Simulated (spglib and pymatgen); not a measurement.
Er$_{5}$BiPd$_{2}$: one structure

Space group I4/mcm (No. 140); a = b = 7.704 Å, c = 13.572 Å, α = β = γ = 90.00°

```json
[
 {"atom": "Er", "site": "4c", "symmetry": "4/m..", "x": "0.0000", "y": "0.0000", "z": "0.0000"},
 {"atom": "Er", "site": "16l", "symmetry": "..m", "x": "0.3463", "y": "0.1537", "z": "0.1401"},
 {"atom": "Bi", "site": "4a", "symmetry": "422", "x": "0.0000", "y": "0.0000", "z": "0.2500"},
 {"atom": "Pd", "site": "8h", "symmetry": "m.2m", "x": "0.1384", "y": "0.3616", "z": "0.0000"}
]
```

**Question.** Which lines does a powder of this crystal give with neutron radiation (λ = 1.5401 Å)?

**Answer.** Simulated powder pattern, neutron, λ = 1.5401 Å (kinematic, ideal powder, no thermal factors, coherent scattering alone; the 30 strongest lines at most, above 1 %, up to 2θ = 90°):

```json
[
 {"2θ (°)": "31.02", "d (Å)": "2.880", "I/Imax (%)": "26", "hkl": "(114)"},
 {"2θ (°)": "32.63", "d (Å)": "2.741", "I/Imax (%)": "100", "hkl": "(213)"},
 {"2θ (°)": "32.84", "d (Å)": "2.724", "I/Imax (%)": "12", "hkl": "(220)"},
 {"2θ (°)": "35.21", "d (Å)": "2.546", "I/Imax (%)": "29", "hkl": "(204)"},
 {"2θ (°)": "36.85", "d (Å)": "2.436", "I/Imax (%)": "72", "hkl": "(310)"},
 {"2θ (°)": "39.80", "d (Å)": "2.262", "I/Imax (%)": "7.5", "hkl": "(006)"},
 {"2θ (°)": "42.34", "d (Å)": "2.132", "I/Imax (%)": "18", "hkl": "(215)"},
 {"2θ (°)": "46.98", "d (Å)": "1.932", "I/Imax (%)": "8.5", "hkl": "(323)"},
 {"2θ (°)": "52.96", "d (Å)": "1.727", "I/Imax (%)": "15", "hkl": "(413)"},
 {"2θ (°)": "53.10", "d (Å)": "1.723", "I/Imax (%)": "17", "hkl": "(420)"},
 {"2θ (°)": "53.99", "d (Å)": "1.697", "I/Imax (%)": "15", "hkl": "(008)"},
 {"2θ (°)": "54.22", "d (Å)": "1.690", "I/Imax (%)": "10", "hkl": "(217)"},
 {"2θ (°)": "54.74", "d (Å)": "1.675", "I/Imax (%)": "16", "hkl": "(404)"},
 {"2θ (°)": "55.36", "d (Å)": "1.658", "I/Imax (%)": "10", "hkl": "(316)"},
 {"2θ (°)": "57.50", "d (Å)": "1.601", "I/Imax (%)": "25", "hkl": "(334)"},
 {"2θ (°)": "63.35", "d (Å)": "1.466", "I/Imax (%)": "11", "hkl": "(406)"},
 {"2θ (°)": "65.88", "d (Å)": "1.416", "I/Imax (%)": "11", "hkl": "(336)"},
 {"2θ (°)": "67.16", "d (Å)": "1.392", "I/Imax (%)": "41", "hkl": "(318)"},
 {"2θ (°)": "67.82", "d (Å)": "1.380", "I/Imax (%)": "14", "hkl": "(514)"},
 {"2θ (°)": "68.74", "d (Å)": "1.364", "I/Imax (%)": "42", "hkl": "(523)"},
 {"2θ (°)": "68.86", "d (Å)": "1.362", "I/Imax (%)": "16", "hkl": "(440)"},
 {"2θ (°)": "73.70", "d (Å)": "1.284", "I/Imax (%)": "18", "hkl": "(600)"},
 {"2θ (°)": "74.95", "d (Å)": "1.266", "I/Imax (%)": "11", "hkl": "(525)"},
 {"2θ (°)": "78.30", "d (Å)": "1.220", "I/Imax (%)": "9.3", "hkl": "(613)"},
 {"2θ (°)": "79.14", "d (Å)": "1.209", "I/Imax (%)": "16", "hkl": "(428)"},
 {"2θ (°)": "82.94", "d (Å)": "1.163", "I/Imax (%)": "12", "hkl": "(543)"},
 {"2θ (°)": "83.05", "d (Å)": "1.162", "I/Imax (%)": "26", "hkl": "(2 1 11)"},
 {"2θ (°)": "83.97", "d (Å)": "1.151", "I/Imax (%)": "8.1", "hkl": "(527)"},
 {"2θ (°)": "84.39", "d (Å)": "1.146", "I/Imax (%)": "15", "hkl": "(624)"},
 {"2θ (°)": "86.07", "d (Å)": "1.128", "I/Imax (%)": "7.6", "hkl": "(518)"}
]
```

Coordinates from mp-1213208 of the Materials Project (computed, not measured). (spglib and pymatgen; tolerance 0.01 Å.)
